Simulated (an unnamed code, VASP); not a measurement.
# CdClF in two plane-wave programs, part 2 of 2

One calculation is typed for both programs; each brings its own data sets and cutoff. How far apart do they land? The cell is invented: As first built, before any earlier steps moved the atoms: it takes the BaClF structure with some of its atoms replaced by other elements, volume scaled by an estimate. It may not be a known or stable phase. The cell is taken from a series of runs on this material, whose earlier steps may have relaxed or scaled it; both programs get it as it stands.

VASP 6.6.1 and the unnamed code.

So far. Step 2 (VASP: single point, PBE with D4): The run ends at a pressure of -2.72 GPa, with forces up to 0.039 eV/Å.

## Step 3: unnamed code: single point, PBE with D4

Level of this step: the unnamed code beside VASP: Kohn-Sham DFT, plane waves, PBE with D4 (unnamed code).

The unnamed code runs on its default PAW (the set named soft_2) files.

The same cell, functional, mesh and smearing now go to the unnamed code, which takes its cutoff from its data sets.

The input, input.yaml:

```yaml
crystal:
  lattice:
    - [3.9616563325, 0.0, 0.0]
    - [0.0, 3.9616563325, 0.0]
    - [0.0, 0.0, 6.4218195453]
  atoms:
    - { symbol: Cd, position: [0.5, 0.0, 0.2110133664], spin: 0.5 }
    - { symbol: Cd, position: [0.0, 0.5, 0.7889866336], spin: -0.5 }
    - { symbol: Cl, position: [0.5, 0.0, 0.6347553433] }
    - { symbol: Cl, position: [0.0, 0.5, 0.3652446567] }
    - { symbol: F, position: [0.0, 0.0, 0.0] }
    - { symbol: F, position: [0.5, 0.5, 0.0] }
hamiltonian:
  xc: pbe
  pseudopotentials: { kind: paw }
  dispersion: d4
magnetization:
  spin_polarized: true
kpoints:
  mp_grid: { grid: [8, 8, 5] }
scf:
  occupations: { method: tetrahedron }
output:
  forces: true
  stress: true
```

The run is started by

```sh
dft run input.yaml --threads 4 --pin off --max-ram 9216MiB --backend cpu --events-out ev --progress --plain --runs-dir out
```

Numbers of over 12 decimals in the logs are rounded to 6 here.

The program printed:

```text
Warning: output.forces, output.stress, relax.cell or npt_langevin: where a Kohn–Sham band that disperses or a degenerate level is filled in part under the method tetrahedron, the forces or the stress that this run publishes need not agree with its energy (scf.occupations.method in the input reference, under Limitations); prefer a smearing scheme for the forces or the stress
Engine: dft, aarch64-unknown-linux-gnu
Pseudopotentials: kind: paw
Pseudopotential: Cd, paw, valence charge 20, recommended cutoff 420 eV (normal), Cd.paw
Pseudopotential: Cl, paw, valence charge 7, recommended cutoff 420 eV (normal), Cl.paw
Pseudopotential: F, paw, valence charge 7, recommended cutoff 420 eV (normal), F.paw
Functional definition: PBE
  parameter kappa = 0.804
  parameter beta = 0.066725
  exchange = pbe_x(kappa = kappa, mu = beta*pi^2/3)
  correlation = pbe_c(beta = beta)
Crystal: 6 atoms, lattice volume = 100.789 Å³
Basis set: ecut = 420 eV, 1997 PW (Γ), exchange–correlation on 54×54×90 points (8 copies of the dense FFT grid, shifted against one another)
Bands: 42, of which v1, the nominal top of the filled ones, is band 34 counted from 1 (33 counted from 0)
Symmetry: 8 space group operations
Space group: P4mm (ITA 99), of the structure as read, at distance tolerance 4.7e-5 Å
Magnetic group: BNS 129.413 (UNI 1073), of the structure as read, at distance tolerance 4.7e-5 Å
k-points: 45 of 320 (time reversal used)
Non-local potential: Cd, projectors of the file, l = 0: 3, l = 1: 2, l = 2: 2, l = 3: 1
Non-local potential: Cl, projectors of the file, l = 0: 2, l = 1: 2, l = 2: 2
Non-local potential: F, projectors of the file, l = 0: 2, l = 1: 2, l = 2: 1
PAW form: soft (Blöchl's): semilocal exchange-correlation on the pseudo side does not see the compensation charge
PAW one-centre angular grid: Cd, 590 points (default); XC on 64 Gauss nodes
PAW one-centre angular grid: Cl, 110 points (default); XC on 64 Gauss nodes
PAW one-centre angular grid: F, 110 points (default); XC on 64 Gauss nodes
Initial density: superposition of atomic densities (chi_scale 0.1, normalization cell, long waves kept (reshape's long-wave potential 0.81 eV rms))
Starting moments: Σ|m| = 1 μB on 2 of 6 sites
Starting magnetic order: antiferromagnet; an inversion exchanges its spin sublattices: spin-degenerate at every k-point
Initial wavefunctions: pseudopotential atomic-orbital guess
Functional: x = pbe(κ = 0.804, μ = 0.219515), c = pbe(β = 0.066725)
SCF iter   1: F=—  HF=-20302.160812 eV  |F-HF|=—  |Δ(HF+E_count)|=         —  Δρ=1.31e-1 (↑1.31e-1 ↓1.31e-1)  dr2=8.19e1  dr2_m=4.42e-1  M=-0.000 μB ∫|m|=0.069 μB  β_m=0.30  ethr=3.10e-3  ⟨swp⟩=6.4  Hψ=14645  notcnv=0
preconditioner: auto → Kerker (q_TF=auto, 2.555 Å⁻¹)  [metal: no gap  n_scr=36 (ndim 8)  ℏωp=26.7 eV  f_vac=0.005]
spin=Collinear: Kerker preconditioning applied to the charge; magnetization (m = ρ↑ − ρ↓) channel mixes plain (no charge-response kernel on spin).
SCF iter   2: F=—  HF=-20291.836168 eV  |F-HF|=—  |Δ(HF+E_count)|=    1.03e1  Δρ=3.42e-2 (↑3.42e-2 ↓3.42e-2)  dr2=7.28e0  dr2_m=2.24e-1  M=0.000 μB ∫|m|=0.032 μB  β_m=0.30  ethr=3.10e-3  ⟨swp⟩=3.9  Hψ=8663  notcnv=0  defer=200
preconditioner: auto → Resta (q_TF=auto, 2.555 Å⁻¹)  ε∞=4.6  [insulator: Δε(μ)=0.992 eV  Ē_g=14.147 eV  n_scr=36 (ndim 8)  ℏωp=26.7 eV  f_vac=0.011  ε∞_Penn≈4.6]
spin=Collinear: Resta preconditioning applied to the charge; magnetization (m = ρ↑ − ρ↓) channel mixes plain (no charge-response kernel on spin).
SCF iter   3: F=—  HF=-20290.575976 eV  |F-HF|=—  |Δ(HF+E_count)|=    1.26e0  Δρ=2.11e-2 (↑2.11e-2 ↓2.11e-2)  dr2=3.10e0  dr2_m=1.13e-1  M=0.000 μB ∫|m|=0.024 μB  β_m=0.30  ethr=3.10e-3  ⟨swp⟩=2.0  Hψ=6962  notcnv=0  defer=244
SCF iter   4: F=—  HF=-20289.739154 eV  |F-HF|=—  |Δ(HF+E_count)|=   8.37e-1  Δρ=1.26e-2 (↑1.26e-2 ↓1.26e-2)  dr2=4.57e-1  dr2_m=5.67e-2  M=0.000 μB ∫|m|=0.018 μB  β_m=0.30  ethr=3.10e-3  ⟨swp⟩=3.0  Hψ=7301  notcnv=0  defer=252
SCF iter   5: F=—  HF=-20289.608073 eV  |F-HF|=—  |Δ(HF+E_count)|=   1.31e-1  Δρ=6.40e-3 (↑6.40e-3 ↓6.40e-3)  dr2=6.31e-2  dr2_m=2.87e-2  M=0.000 μB ∫|m|=0.013 μB  β_m=0.30  ethr=6.73e-4  ⟨swp⟩=2.9  Hψ=7119  notcnv=0  defer=256
Mixer restart at iter 5: flushing history
spin-set hold released at iteration 5 (site moments contracting): the magnetisation degrees of freedom join the quasi-Newton model from the next iteration; the mixer history was flushed
SCF iter   6: F=—  HF=-20289.603851 eV  |F-HF|=—  |Δ(HF+E_count)|=   4.22e-3  Δρ=4.57e-3 (↑4.57e-3 ↓4.57e-3)  dr2=3.70e-2  dr2_m=1.45e-2  M=0.000 μB ∫|m|=0.010 μB  β_m=0.65  ethr=9.29e-5  ⟨swp⟩=2.0  Hψ=3946  notcnv=0  defer=256
SCF iter   7: F=—  HF=-20289.601333 eV  |F-HF|=—  |Δ(HF+E_count)|=   2.52e-3  Δρ=1.05e-3 (↑1.05e-3 ↓1.05e-3)  dr2=5.99e-3  dr2_m=3.07e-5  M=0.000 μB ∫|m|=0.001 μB  β_m=0.63  ethr=5.43e-5  ⟨swp⟩=3.8  Hψ=6515  notcnv=0  defer=256
SCF iter   8: F=—  HF=-20289.600690 eV  |F-HF|=—  |Δ(HF+E_count)|=   6.44e-4  Δρ=4.35e-4 (↑4.35e-4 ↓4.35e-4)  dr2=6.92e-4  dr2_m=5.78e-5  M=0.000 μB ∫|m|=0.000 μB  β_m=0.77  ethr=8.81e-6  ⟨swp⟩=2.9  Hψ=5426  notcnv=0  defer=256
SCF iter   9: F=—  HF=-20289.600861 eV  |F-HF|=—  |Δ(HF+E_count)|=   1.72e-4  Δρ=1.61e-4 (↑1.61e-4 ↓1.61e-4)  dr2=7.66e-5  dr2_m=3.99e-6  M=0.000 μB ∫|m|=0.000 μB  β_m=0.74  ethr=1.02e-6  ⟨swp⟩=2.4  Hψ=7234  notcnv=0  defer=256
SCF iter  10: F=—  HF=-20289.600817 eV  |F-HF|=—  |Δ(HF+E_count)|=   4.40e-5  Δρ=2.74e-5 (↑2.74e-5 ↓2.74e-5)  dr2=3.20e-6  dr2_m=4.27e-8  M=0.000 μB ∫|m|=0.000 μB  β_m=0.87  ethr=1.13e-7  ⟨swp⟩=3.0  Hψ=6296  notcnv=0  defer=256
SCF iter  11: F=—  HF=-20289.600821 eV  |F-HF|=—  |Δ(HF+E_count)|=   4.08e-6  Δρ=8.04e-6 (↑8.04e-6 ↓8.03e-6)  dr2=2.93e-7  dr2_m=1.28e-9  M=0.000 μB ∫|m|=0.000 μB  β_m=0.93  ethr=4.71e-9  ⟨swp⟩=3.1  Hψ=6406  notcnv=0  defer=256
iter 12 did not close the SCF: its close was put off for a magnetic moment that had not settled (scf_convergence_deferred on its scf_iter line)
SCF iter  12: F=-20289.600822 eV  HF=-20289.600822 eV  |F-HF|=1.72e-8  |Δ(HF+E_count)|=   4.00e-7  Δρ=2.04e-6 (↑2.03e-6 ↓2.04e-6)  dr2=1.29e-8  dr2_m=1.36e-10  M=0.000 μB ∫|m|=0.000 μB  β_m=0.97  ethr=1.47e-10  ⟨swp⟩=8.8  Hψ=14996  notcnv=0
SCF iter  13: F=-20289.600822 eV  HF=-20289.600822 eV  |F-HF|=4.58e-10  |Δ(HF+E_count)|=   2.04e-8  Δρ=3.56e-7 (↑3.56e-7 ↓3.54e-7)  dr2=3.69e-10  dr2_m=2.80e-12  M=0.000 μB ∫|m|=0.000 μB  ethr=1.90e-11  ⟨swp⟩=1.0  Hψ=10926  notcnv=0
SCF 1 converged in 13 iterations: F = -20289.600822 eV  dr2 = 3.69e-10
  greatest PAW one-centre occupation: 1.000 electrons in one spin orbital (limit 2), on the Cd atom at site 0 (counted from 0), in its partial waves of l = 1
WARN: the starting moments were not kept: the SCF closed with an absolute magnetisation of 9.3e-7 μB, where they sum to 1 μB in size (2 sites). That is at most 0.1 of that sum. Measured as dr2_m measures the in/out step, that magnetisation stands 1.0e-13 eV from none, at or under the dr2_threshold of 1.0e-7 eV: it is no larger than a step whose dr2_m would equal this threshold. The system may hold no moment; this SCF [...]
this state was not tested for a lower state beside it, because cold or Methfessel-Paxton smearing, or corrected tetrahedra, fill the levels in a way that the test cannot read (fill_not_monotonic; see scf.lower_state_search)
SCF converged after 13 iterations
Magnetization: 0.0000 μB (34.0000 up, 34.0000 down)
Absolute magnetization: 0.0000 μB (∫|ρ↑−ρ↓|, with the PAW one-centre terms)
Spin contamination: 0.0000 ħ² per cell (⟨S²⟩ above its minimum at these occupations)
Per-site moments (μB) at R_I (Å): [(3.994067542145129e-8, 0.989996), (-3.9915701826547805e-8, 0.989996), (3.2338088895375457e-8, 1.122493), (-3.2272054324430636e-8, 1.122493), (-6.282819733772744e-11, 0.989996), (-6.282801121330915e-11, 0.989996)]
Free energy (F): -20289.600822 eV
Harris-Foulkes:  -20289.600822 eV  (|F-HF|=4.58e-10)
Internal energy: -20289.600822 eV  (E = F + TS)
E sigma→0 (E₀):  -20289.600822 eV
Fermi energy:    6.822128 eV
--- Per-component energies (eV) ---
  E_band       = -976.298931
  E_kinetic    = 1742.768838
  E_local      = -8724.554641  (includes V_loc(G=0)·N_el)
  E_nonlocal   = 276.637829
  E_hartree    = 3915.846824
  E_xc         = -724.417380
  E_vxc        = -887.997013  (∫ρ·V_xc dr)
  E_paw        = -9891.448196  (= ΣΔE_a)
  E_vpaw       = -1214.852618  (= ΣTr[D̂ρ^β])
  E_aug_tail   = 0.004308  (compensation charges beyond the density's cutoff)
  E_ewald      = -6883.008278
  E_disp       = -1.430125  (pairwise vdW)
  E_smearing   = -0.000000  (= −TS)
  E_closure    = -0.000000  (closes the sum)
  Σ components = -20289.600822   (vs F -20289.600822, Δ=0.00e0)
--- Forces (eV/Å), atoms counted from 1 ---
  atom   1  Cd     0.00000000     0.00000000    -0.03960466
  atom   2  Cd    -0.00000000     0.00000000     0.03960475
  atom   3  Cl     0.00000000     0.00000000    -0.00510878
  atom   4  Cl    -0.00000000     0.00000000     0.00510879
  atom   5  F      0.00000000     0.00000000     0.00000000
  atom   6  F     -0.00000000     0.00000000     0.00000000
  max |Σ_I F_I| component: 1.12e-7 eV/Å
--- Stress (GPa, compression-positive) ---
       -2.378166       0.000000      -0.000000
        0.000000      -2.378166       0.000000
       -0.000000       0.000000      -2.384703
  P = ⅓ Tr σ = -2.3803 GPa (-23.803 kbar)
--- Band table (eV; the first three rows and the last of 90) ---
  k-point 0 ↑: bands = [... 30 lower, 5.7720, 6.0660, 6.5748, 6.5748, 8.7019, 11.0527, 15.0427, 15.2951, ... 4 higher]
  k-point 1 ↑: bands = [... 30 lower, 5.6194, 5.7545, 6.6607, 6.6607, 9.2434, 11.1149, 14.6355, 15.0975, ... 4 higher]
  k-point 2 ↑: bands = [... 30 lower, 5.4121, 5.5900, 6.7628, 6.7628, 10.2815, 11.0367, 13.6859, 15.1943, ... 4 higher]
  k-point 44 ↓: bands = [... 30 lower, 5.6938, 5.6938, 6.1336, 6.1336, 10.8964, 10.8964, 15.1411, 15.1411, ... 4 higher]
```

The job ended after 14 s (4 threads of Arm Neoverse V2, shared host; peak memory 0.54 GiB).

The run ends at a pressure of -2.38 GPa, with forces up to 0.040 eV/Å.

## Step 4: Comparison

Known differences besides the PAW data sets themselves: the cutoff is 420 eV in the unnamed code and 790 eV in VASP; VASP leaves aspherical gradient terms in its spheres out (LASPH is not set), the unnamed code keeps them. Total energies have different zeros and are not compared.

The two programs side by side:

| quantity | unnamed code | VASP | difference |
| --- | --- | --- | --- |
| pressure (GPa) | -2.38 | -2.72 | +0.34 |
| gap on the k mesh (eV) | 1.880 | 1.874 | +0.006 |

The unnamed code's pressure holds a Pulay correction of 0.28 GPa; VASP's holds none.

## Step 5: Further runs

How far does this hang on the set-up? Further runs change one program's set-up at a time, as the table lists.

| run | difference in gap on the k mesh (eV) |
| --- | --- |
| as above | 0.0057 |
| VASP with the data sets Cd, Cl_h and F_h and a cutoff of 1240 eV | 0.016 |

## Step 6: unnamed code: single point, PBE

With cell and atoms fixed, the geometry can't cause a difference; cores, projectors, grids and the points listed under the comparison can.

The cell is taken from a series of runs on this material, whose earlier steps may have relaxed or scaled it; both programs get it as it stands.

The input, input.yaml:

```yaml
crystal:
  lattice:
    - [3.9616563325, 0.0, 0.0]
    - [0.0, 3.9616563325, 0.0]
    - [0.0, 0.0, 6.4218195453]
  atoms:
    - { symbol: Cd, position: [0.5, 0.0, 0.2110133664] }
    - { symbol: Cd, position: [0.0, 0.5, 0.7889866336] }
    - { symbol: Cl, position: [0.5, 0.0, 0.6347553433] }
    - { symbol: Cl, position: [0.0, 0.5, 0.3652446567] }
    - { symbol: F, position: [0.0, 0.0, 0.0] }
    - { symbol: F, position: [0.5, 0.5, 0.0] }
hamiltonian:
  xc: pbe
  pseudopotentials: { kind: paw }
kpoints:
  mp_grid: { grid: [6, 6, 4] }
scf:
  occupations: { method: fermi_dirac, width: 0.05 }
  n_extra_bands: 5
output:
  forces: true
  stress: true
  eigenvalues: true
```

The program printed:

```text
[...]
Crystal: 6 atoms, lattice volume = 100.789 Å³
Basis set: ecut = 420 eV, 1997 PW (Γ), exchange–correlation on 54×54×90 points (8 copies of the dense FFT grid, shifted against one another)
Bands: 39, of which v1, the nominal top of the filled ones, is band 34 counted from 1 (33 counted from 0)
Symmetry: 16 space group operations
[...]
k-points: 30 of 144
[...]
k-point 0: bands = [... 30 lower, 5.7722, 6.0661, 6.5751, 6.5751, 8.7019, 11.0527, 15.0430, 15.2951, ... 1 higher]
  k-point 1: bands = [... 30 lower, 5.5576, 5.6713, 6.6925, 6.6925, 9.4888, 11.1317, 14.3657, 15.1234, ... 1 higher]
  k-point 2: bands = [... 30 lower, 5.3834, 5.5875, 6.7778, 6.7778, 10.7010, 10.7871, 13.5281, 15.2123, ... 1 higher]
  k-point 29: bands = [... 30 lower, 5.7294, 5.7294, 6.0041, 6.0041, 10.8733, 10.8733, 15.1130, 15.1130, ... 1 higher]
[key lines of the parts left out:]
SCF converged after 7 iterations
Free energy (F): -20288.170660 eV
Fermi energy:    7.859690 eV
P = ⅓ Tr σ = -0.3038 GPa (-3.038 kbar)
```

Run time: 1.7 s. Hardware: 4 threads of Arm Neoverse V2, shared host; peak memory 0.43 GiB.

The run ends at a pressure of -0.30 GPa, with forces up to 0.044 eV/Å.

## Step 7: VASP: single point, PBE

The same cell, functional, mesh and smearing now go to VASP, with its own data sets and cutoff.

The input, INCAR:

```
SYSTEM = CdClF
PREC = Accurate
ENCUT = 790
EDIFF = 1E-06
NELM = 100
ISMEAR = -1
SIGMA = 0.05
LREAL = .FALSE.
ALGO = Normal
GGA = PE
NBANDS = 42
LORBIT = 11
LWAVE = .FALSE.
LCHARG = .FALSE.
KPAR = 2
ISIF = 2
```

The input, POSCAR:

```
CdClF
1.0
    3.9616563325      0.0000000000      0.0000000000
    0.0000000000      3.9616563325      0.0000000000
    0.0000000000      0.0000000000      6.4218195453
Cd Cl F
2 2 2
Direct
    0.5000000000      0.0000000000      0.2110133664
    0.0000000000      0.5000000000      0.7889866336
    0.5000000000      0.0000000000      0.6347553433
    0.0000000000      0.5000000000      0.3652446567
    0.0000000000      0.0000000000      0.0000000000
    0.5000000000      0.5000000000      0.0000000000
```

The input, KPOINTS:

```
Automatic mesh
0
Gamma
6 6 4
0 0 0
```

PAW data sets: Cd_sv_GW, Cl_GW and F_GW (PBE family, release 64).

The run is started by

```sh
mpirun -np 2 vasp_std
```

The program printed:

```text
[... set-up lines as in an earlier step ...]
 entering main loop
       N       E                     dE             d eps       ncg     rms          rms(c)
DAV:   1     0.175679242145E+04    0.17568E+04   -0.45845E+04  2632   0.265E+03
DAV:   2     0.241449377754E+03   -0.15153E+04   -0.14349E+04  2520   0.875E+02
DAV:   3    -0.363527735745E+01   -0.24508E+03   -0.23579E+03  4028   0.387E+02
DAV:   4    -0.200974547102E+02   -0.16462E+02   -0.16342E+02  3880   0.133E+02
[...]
DAV:  12    -0.180204390103E+02   -0.63983E-06   -0.22097E-04  3796   0.128E-01    0.270E-02
DAV:  13    -0.180204317498E+02    0.72605E-05   -0.25627E-05  3828   0.677E-02    0.436E-03
DAV:  14    -0.180204320184E+02   -0.26857E-06   -0.35193E-06  2796   0.181E-02
   1 F= -.18020432E+02 E0= -.18020432E+02  d E =-.143242E-08
```

OUTCAR, selected parts (step 7):

```text
  Total       -0.3768212     -0.3768212     -0.3698095      0.0000000     -0.0000000      0.0000000
  in kB       -5.9901026     -5.9901026     -5.8786410      0.0000000     -0.0000000      0.0000000
  external PRESSURE =      -5.9529487 kB  Pullay stress =       0.0000000 kB

 POSITION                                       TOTAL-FORCE (eV/Angst)
 -----------------------------------------------------------------------------------
      1.98083      0.00000      1.35509        -0.000000      0.000000     -0.042883
      0.00000      1.98083      5.06673         0.000000      0.000000      0.042883
      1.98083      0.00000      4.07628         0.000000      0.000000      0.000947
      0.00000      1.98083      2.34554         0.000000      0.000000     -0.000947
      0.00000      0.00000      0.00000         0.000000      0.000000      0.000000
      1.98083      1.98083      0.00000         0.000000     -0.000000      0.000000
 -----------------------------------------------------------------------------------
    total drift:                                0.000000      0.000000      0.000000

  FREE ENERGIE OF THE ION-ELECTRON SYSTEM (eV)
  ---------------------------------------------------
  free  energy   TOTEN  =       -18.0204320184 eV

  energy  without entropy=      -18.0204320169  energy(sigma->0) =      -18.02043202

[... 1 part as in an earlier step ...]

[... 2 further parts left out ...]
[key lines of the parts left out:]
E-fermi :   3.2830
```

The run ends at a pressure of -0.60 GPa, with forces up to 0.043 eV/Å.

## Step 8: Differences

Compared:

| quantity | unnamed code | VASP | difference |
| --- | --- | --- | --- |
| pressure (GPa) | -0.30 | -0.60 | +0.29 |
| gap on the k mesh (eV) | 1.866 | 1.861 | +0.005 |

At this near-relaxed geometry the largest component of a force difference is 3 meV/Å. The unnamed code's pressure holds a Pulay correction of 0.27 GPa; VASP's holds none.

## Step 9: What moves the difference

How far does this hang on the set-up? Further runs change one program's set-up at a time, as the table lists.

| run | difference in gap on the k mesh (eV) |
| --- | --- |
| as above | 0.0051 |
| VASP with the data sets Cd, Cl_h and F_h and a cutoff of 1240 eV | 0.015 |

## Step 10: What came out

* difference in gap on the k mesh (single point, PBE with D4): 0.0057 eV
* difference in gap on the k mesh (single point, PBE): 0.0051 eV

What this shows: The difference in gap on the k mesh is 0.0057 eV (single point, PBE with D4), within the 0.08 eV picked in this series as the mark of a large difference. For single point, PBE with D4: no further run halves the difference in gap on the k mesh (one raises it to 0.016 eV). For single point, PBE: no further run halves the difference in gap on the k mesh (one raises it to 0.015 eV). How closely two codes agree says nothing of how well the functional describes the real material.

[Lines on the potential files, build, host, timing and source positions are cut from VASP's logs without a mark.]

[Logs are printed without paths, hosts, clocks, repeated set-up lines and the standing remarks that a program may print on its own settings, such as how far it seeks lower states.]

[Hosts, paths, dates, database ids (printed as entryN), source tags and the programs' standing remarks are cut or masked in the printed files.]
